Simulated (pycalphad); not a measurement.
## Effect of Al content in Cu-Al

Source of the numbers: pycalphad with the COST 507 light-alloy database (1999); pressure 1 atm. These are 1990s assessments: newer ones move some temperatures and phases. Phase fractions are per mole of atoms. Kinetics are ignored, which matters at the lower temperatures.

One of these alloys has its liquidus at 1046 °C, its solidus at 1046 °C, and holds FCC_A1 0.53, GAMMA_D83 0.47 at 327 °C. Which?
(A) Cu-7.95Al (at.%)
(B) Cu-31.8Al (at.%)
(C) Cu-23.85Al (at.%)
(D) Cu-3.98Al (at.%)

C, Cu-23.85Al (at.%). The others: Cu-3.98Al (at.%), liquidus 1085, solidus 1085; Cu-7.95Al (at.%), liquidus 1079, solidus 1078; Cu-31.8Al (at.%), liquidus 1022, solidus 1016

Database names, with the compositions (at.%) that they take in these runs: GAMMA_D83: Cu 68 Al 31. FCC_A1 is fcc.
